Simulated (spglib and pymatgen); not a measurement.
The cell below is in an arbitrary setting: basis, origin, orientation and order of atoms are not standard.

```xyz
6
Lattice="-4.7936 2.9894 -0.9322 4.6518 -1.7088 -2.8678 1.4650 -6.4212 -2.2186" Properties=species:S:1:pos:R:3 pbc="T T T"
Ce     1.2825    -4.4587    -3.3719
Ce     0.4791    -0.6079    -4.1626
Ni    -1.6893    -0.6087    -1.9635
Ni     3.7659    -6.1684    -4.0407
Si     2.7892    -1.8876    -2.5616
Si    -1.2010    -2.7491    -2.7031
```

Q: What is the symmetry of this crystal? Give space group, standard cell and sites.

A: Hexagonal, point group -6m2, Pearson symbol hP3; the primitive cell holds 3 atoms. Sites, in one of the equivalent choices of origin:

Space group P-6m2 (No. 187); a = b = 4.012 Å, c = 4.085 Å, α = β = 90.00°, γ = 120.00°

```json
[
 {"atom": "Ce", "site": "1e", "symmetry": "-6m2", "x": "0.6667", "y": "0.3333", "z": "0.0000"},
 {"atom": "Si", "site": "1d", "symmetry": "-6m2", "x": "0.3333", "y": "0.6667", "z": "0.5000"},
 {"atom": "Ni", "site": "1b", "symmetry": "-6m2", "x": "0.0000", "y": "0.0000", "z": "0.5000"}
]
```

Coordinates from mp-1226524 of the Materials Project (computed, not measured). Worked out with spglib and pymatgen to 0.01 Å.
